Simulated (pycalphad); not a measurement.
Computed with pycalphad from the COST 507 light-alloy database (1999), at 1 atm. These are 1990s assessments: newer ones move some temperatures and phases. Phase fractions are per mole of atoms.

### Question
Compare equilibrium and Scheil-Gulliver solidification of Al-6.24Sn-1.3Zn (at.%).

### Answer
Both start at the liquidus, 897 K. In full equilibrium the last liquid goes at 493 K (range 404 K), and at 460 K the alloy holds fcc + bct (Sn). With no diffusion in the solid (Scheil-Gulliver, steps of 2 K) the liquid lasts to an invariant point at 471 K (range 426 K), where the last 0.04 of it freezes; the solid then holds fcc 0.93, bct (Sn) 0.06, hcp (Zn) 0.01.

| last step ahead of the change, T (K) | liquid left there | liquid composition there (at.%) | solids forming below it |
|---|---|---|---|
| 897 | 1.00 | 6.2 Sn, 1.3 Zn | fcc |
| 481 | 0.07 | 89.8 Sn, 8.9 Zn | bct (Sn) + fcc |
| 471 | 0.04 | 85.4 Sn, 13.4 Zn | bct (Sn) + fcc + hcp (Zn) |
Solids once formed stay as they are in this model, so peritectic reactions do not proceed; the changes are located to one step.
